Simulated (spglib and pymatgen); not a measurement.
This cell was written in a non-standard basis with a shifted origin.

```yaml
crystal:
  lattice:
    - [1.69356, -6.83796, 3.82665]
    - [-1.79913, -7.85404, 3.55675]
    - [1.97989, -6.85629, 0.19046]
  atoms:
    - { symbol: Hf, position: [0.23919, 0.18043, 0.08461] }
    - { symbol: Hf, position: [0.23919, 0.68043, 0.30535] }
    - { symbol: Si, position: [0.23919, 0.18043, 0.69214] }
    - { symbol: Si, position: [0.23919, 0.68043, 0.69782] }
    - { symbol: V, position: [0.73919, 0.18043, 0.94498] }
    - { symbol: V, position: [0.73919, 0.68043, 0.44498] }
```

### Question
Determine the space group and list the independent atoms.

### Answer
Tetragonal, point group 4/mmm, Pearson symbol tP6; the primitive cell holds 6 atoms. Sites, in one of the equivalent choices of origin:

Space group P4/nmm, origin choice 1 (No. 129); a = 3.6475 Å, b = 3.6475 Å, c = 7.1390 Å, α = 90.00°, β = 90.00°, γ = 90.00°

| atom | site | symmetry | x | y | z |
|---|---|---|---|---|---|
| Hf | 2c | 4mm | 0.0000 | 0.5000 | 0.3604 |
| V | 2a | -4m2 | 0.0000 | 0.0000 | 0.0000 |
| Si | 2c | 4mm | 0.5000 | 0.0000 | 0.2472 |

The structure is the DFT-relaxed one (GGA, GGA+U or r2SCAN) of Materials Project entry mp-1018720. Worked out with spglib and pymatgen to 0.01 Å.
